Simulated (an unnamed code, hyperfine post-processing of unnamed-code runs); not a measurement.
# NaHf2VF11: working out a paramagnetic 23Na shift

A spin-polarised calculation (DFT, PBEsol+U, plane-wave PAW, default files (PAW set soft_2), collinear spin, scalar-relativistic; the unnamed code) with all V moments parallel (S = 1.5 each) puts a spin density ρ↑ − ρ↓ of 0.002518 e/Å³, counted along the moments, at one Na nucleus (2 V through links of 106° (4)). Take g = 2, spin-only moments and Θ = 0 K (a pure Curie law); γ/2π of 23Na is 11.2688 MHz/T.

**Task.** Find the contact field, the hyperfine constant and the contact shift at 340 K and 250 K, supposing that the crystal is a paramagnet with these local moments at both.

1. A spin density ρ_s carries a moment density μB ρ_s, and the contact field is B_c = (2μ₀/3) μB ρ_s. For 1 e/Å³ that is 7.769 T, so B_c = 0.01956 T.

2. With H = A S·I summed over the ions, A = γB_c/(2πS) = 11.2688 × 0.01956 / 1.5 = 0.147 MHz.

3. In a field B0 the paramagnet reaches only a fraction of saturation, M/M_sat = g μB (S + 1) B0 / [3 k_B (T − Θ)]. At 340 K this is 3.2927e-03 per tesla, or 3.85 % at 11.7 T.

4. The shift is that fraction of B_c over B0, so B0 drops out: δ = 0.01956 × 3.2927e-03 × 10⁶ = 64 ppm at 340 K.

5. At 250 K it scales by (340 − Θ)/(250 − Θ) = 1.360, to 88 ppm.

6. The sign says that the spin at the nucleus is parallel to the V moments, as where half-filled orbitals delocalise onto the site. Over this level and the 2 others of the session's ladder with the same moment and an open gap (any hybrids aside), the field runs from 0.0196 to 0.0223 T. Orbital and pseudocontact parts are not included.

Wall times in the study that this comes from, which may hold more runs than are used here (unnamed code, NaHf2VF11, 15 atoms), all on 4 threads of Arm Neoverse V2, shared host:

| run | level | k-mesh | cutoff | runs | wall time |
| --- | --- | --- | --- | --- | --- |
| relaxation of atoms and fields at the nuclei | PBEsol+U, spin-polarised | 4×4×3 | 420 eV | 1 | 28 s |
| SCF and fields at the nuclei | PBEsol+U, spin-polarised | 5×5×4 | 420 eV | 2 | 25 to 30 s each |
| SCF and fields at the nuclei | r2SCAN, spin-polarised | 5×5×4 | 500 eV | 1 | 56 s |
| SCF and fields at the nuclei (altered settings) | PBEsol+U, spin-polarised | 5×5×4 | 420 eV | 2 | 28 to 49 s each |

[Hosts, paths, dates, database ids (printed as entryN), source tags and the programs' standing remarks are cut or masked in the printed files.]
